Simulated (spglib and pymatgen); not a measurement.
The cell below is in an arbitrary setting: basis, origin, orientation and order of atoms are not standard.

```cif
data_Al4Ca2O20Si6
_chemical_formula_sum 'Al4 Ca2 O20 Si6'
_space_group_name_H-M_alt 'P 1'
_space_group_IT_number 1
_cell_length_a 8.91485
_cell_length_b 6.58590
_cell_length_c 12.72907
_cell_angle_alpha 43.729
_cell_angle_beta 105.481
_cell_angle_gamma 111.677
loop_
_space_group_symop_operation_xyz
  'x, y, z'
loop_
_atom_site_label
_atom_site_type_symbol
_atom_site_fract_x
_atom_site_fract_y
_atom_site_fract_z
_atom_site_occupancy
Al1 Al 0.11006 0.80703 0.83947 1
Al2 Al 0.21966 0.43363 0.41647 1
Al3 Al 0.60686 0.62723 0.91647 1
Al4 Al 0.71646 0.11023 0.33947 1
Ca1 Ca 0.14646 0.19673 0.98347 1
Ca2 Ca 0.68006 0.46353 0.48347 1
O1 O 0.39086 0.27283 0.50377 1
O2 O 0.43566 0.29523 0.00377 1
O3 O 0.54966 0.80163 0.17077 1
O4 O 0.52706 0.95583 0.30407 1
O5 O 0.96826 0.56503 0.58857 1
O6 O 0.04826 0.15573 0.45147 1
O7 O 0.84466 0.12533 0.24807 1
O8 O 0.71866 0.42263 0.30647 1
O9 O 0.85826 0.01003 0.08857 1
O10 O 0.77826 0.52073 0.95147 1
O11 O 0.57006 0.91963 0.71727 1
O12 O 0.63506 0.74513 0.00727 1
O13 O 0.29946 0.84203 0.80407 1
O14 O 0.27686 0.66523 0.67077 1
O15 O 0.19146 0.52333 0.50727 1
O16 O 0.98186 0.69393 0.74807 1
O17 O 0.07666 0.45443 0.03227 1
O18 O 0.25646 0.76283 0.21727 1
O19 O 0.10786 0.11723 0.80647 1
O20 O 0.74986 0.79103 0.53227 1
Si1 Si 0.14026 0.47103 0.63677 1
Si2 Si 0.68626 0.74403 0.13677 1
Si3 Si 0.94086 0.81313 0.58227 1
Si4 Si 0.44686 0.96043 0.17257 1
Si5 Si 0.37966 0.92683 0.67257 1
Si6 Si 0.88566 0.28553 0.08227 1
```

Task: What is the symmetry of this crystal? Give space group, standard cell and sites.

Result: Monoclinic, point group m, Pearson symbol mS64; the primitive cell holds 32 atoms. Sites, in one of the equivalent choices of origin:

Space group Cc (No. 9); a = 6.586 Å, b = 16.569 Å, c = 9.179 Å, α = 90.00°, β = 106.54°, γ = 90.00°

```csv
atom,site,symmetry,x,y,z
Ca,4a,1,0.2993,0.3834,0.3496
Al,4a,1,0.3148,0.0984,0.7056
Al,4a,1,0.1660,0.1532,0.2826
Si,4a,1,0.3686,0.3865,0.0029
Si,4a,1,0.4813,0.0138,0.4484
Si,4a,1,0.4967,0.2332,0.5387
O,4a,1,0.0365,0.0973,0.6726
O,4a,1,0.4714,0.6391,0.3734
O,4a,1,0.2368,0.5275,0.4547
O,4a,1,0.2087,0.3182,0.0369
O,4a,1,0.3251,0.2388,0.3699
O,4a,1,0.4552,0.0343,0.6142
O,4a,1,0.4099,0.1931,0.6702
O,4a,1,0.3232,0.0675,0.3176
O,4a,1,0.4579,0.0817,0.8984
O,4a,1,0.0544,0.1716,0.0834
```

Structure: Materials Project mp-1195158, relaxed with DFT. (spglib and pymatgen; tolerance 0.01 Å.)
